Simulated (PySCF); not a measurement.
Gas-phase reaction: 3 SiCl2 + 4 F = 2 SiCl3F + SiF2

Method: PySCF energies plus ideal-gas RRHO corrections (1 bar). † marks an energy on the PBE0/def2-TZVP geometry and frequencies; other levels use their own. 6-31G* has spherical d functions here. Open shells (unrestricted): F (multiplicity 2, electronic degeneracy 6); the rest are closed-shell singlets. Spin-orbit splitting is ignored; it lowers the true energy and changes the entropy of F. B3LYP is the form with VWN-RPA correlation. The harmonic model lacks anharmonicity and excited electronic states, which grow with temperature; levels with a mode under 35 cm⁻¹ are left out.

| level | ΔE electronic, kJ | ΔH°(298 K), kJ | ΔS°(298 K), J/K | ΔG°(1600 K), kJ |
|---|---|---|---|---|
| B3LYP/6-31G* | -2129 | -2107 | -569 | -1194 |
| B3LYP/def2-TZVP† | -2157 | -2136 | -568 | -1226 |
| BLYP/def2-TZVP† | -2147 | -2125 | -568 | -1215 |
| r2SCAN/def2-TZVP† | -2251 | -2230 | -568 | -1320 |
| LDA/def2-TZVP† | -2563 | -2542 | -568 | -1632 |
ΔH° is lowest at LDA/def2-TZVP† and highest at B3LYP/6-31G*. No reference value is set beside these.
